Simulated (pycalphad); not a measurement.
## Phase fractions of Al-2.576Zn-7.81Sn (wt.%)

Computed with pycalphad from the COST 507 light-alloy database (1999), at 1 atm. These are 1990s assessments: newer ones move some temperatures and phases. Phase fractions are per mole of atoms.

```tsv
T (K)	liquid	fcc	bct (Sn)
925	1.000	-	-
875	0.149	0.851	-
825	0.035	0.965	-
775	0.026	0.974	-
725	0.024	0.976	-
675	0.022	0.978	-
625	0.021	0.979	-
575	0.021	0.979	-
525	0.020	0.980	-
475	-	0.981	0.019
425	-	0.981	0.019
375	-	0.981	0.019
```
